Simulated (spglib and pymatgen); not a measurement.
Simulated powder pattern, Fe Kα, λ = 1.93735 Å (kinematic, ideal powder, no thermal factors, no anomalous dispersion; the 14 strongest lines at most, above 1 %, up to 2θ = 90°):

```tsv
2θ (°)	I/Imax (%)
28.77	4.8
41.71	43
49.18	89
58.42	100
59.59	25
60.02	60
73.54	13
73.93	18
83.71	15
83.76	15
```

Q: Which structure gives this pattern?
A) CrTe2, P-3m1 (No. 164), a = b = 3.8633 Å, c = 6.1996 Å, α = β = 90.00°, γ = 120.00°
B) CrB, Cmcm (No. 63), a = 2.9034 Å, b = 7.7983 Å, c = 2.9019 Å, α = β = γ = 90.00°
C) CrF6, R-3, hexagonal axes (No. 148), a = b = 4.8048 Å, c = 13.1077 Å, α = β = 90.00°, γ = 120.00°
D) CrB4, Pnnm (No. 58), a = 4.7064 Å, b = 5.4472 Å, c = 2.8457 Å, α = β = γ = 90.00°

A: B, CrB, Cmcm (No. 63), a = 2.9034 Å, b = 7.7983 Å, c = 2.9019 Å, α = β = γ = 90.00°

Other candidates: CrB4, DFT-relaxed, Materials Project mp-1078278; CrF6, DFT-relaxed, Materials Project mp-1391848; CrTe2, DFT-relaxed, Materials Project mp-685055.

Coordinates from mp-260 of the Materials Project (computed, not measured). By spglib and pymatgen, symprec 0.01 Å.
